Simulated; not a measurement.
Variants of one calculation on Mg2Ge (Pn-3m, 6 atoms in the cell)

```yaml
crystal:
  lattice:
    - [6.45196, 0.00000, 0.00000]
    - [0.00000, 6.45196, 0.00000]
    - [0.00000, 0.00000, 6.45196]
  atoms:
    - { symbol: Mg, position: [0.75000, 0.75000, 0.75000] }
    - { symbol: Mg, position: [0.75000, 0.25000, 0.25000] }
    - { symbol: Mg, position: [0.25000, 0.75000, 0.25000] }
    - { symbol: Mg, position: [0.25000, 0.25000, 0.75000] }
    - { symbol: Ge, position: [0.00000, 0.00000, 0.00000] }
    - { symbol: Ge, position: [0.50000, 0.50000, 0.50000] }
```

Base run A: PBE run with an electronic-structure code, self-consistent single point.

Its settings: kpoints.mp_grid.grid = 4 4 4; hamiltonian.xc = pbe; hamiltonian.pseudopotentials = {kind: paw} (the program's default PAW files); scf.occupations.method = fermi_dirac; scf.occupations.width = 0.1 eV.

The starting cell was generated: these elements placed on a structure prototype, without a prior relaxation; it need not be a known phase or ordering of this composition. Its lattice was rescaled by a random factor within 2.5 % of one. In the base run, with a pressure of about -4 GPa the cell is away from its equilibrium volume at this level. The program's pressure includes its estimate of the finite-basis (Pulay) stress.

ΔF is the free energy per atom less that of run A. 

Run A gave: pressure (GPa) -3.86; k-points 10; valence electrons 68.

Runs:
- B: scf.occupations.width: 0.1 eV → 0.05 eV
- C: 3 x 1 x 1 supercell, mesh divided and rounded up; kpoints.mp_grid.grid: 4 4 4 → 2 4 4
- D: scf.occupations.method: fermi_dirac → methfessel_paxton
- E: crystal.symmetry.detect: default → false
- F: scf.convergence.dr2_threshold: default (1e-07 eV) → 1e-10 eV
- G: scf.mixing.preconditioner: default (the program chose Resta) → kerker_dos
- H: scf.mixing.algorithm: default (the program chose MSR1) → anderson; scf.mixing.beta: default → 0.05
- I: scf.mixing.algorithm: default (the program chose MSR1) → msr1; scf.mixing.ndim: default → 3

Problem. What does run D change against A?

Solution. The free energy rises by 2.2 meV/atom and the pressure hardly changes (-3.86 to -3.87 GPa).

| run | ΔF (meV/atom) | pressure (GPa) | k-points | valence electrons |
|---|---|---|---|---|
| A | 0.00 | -3.86 | 10 | 68 |
| B | 1.30 | -3.87 | 10 | 68 |
| C | 0.09 | -3.87 | 12 | 204 |
| D | 2.2 | -3.87 | 10 | 68 |
| E | 0.00 | -3.86 | 36 | 68 |
| F | 0.00 | -3.86 | 10 | 68 |
| G | 0.00 | -3.86 | 10 | 68 |
| H | 0.00 | -3.86 | 10 | 68 |
| I | 0.00 | -3.86 | 10 | 68 |

Keys are those of the program.
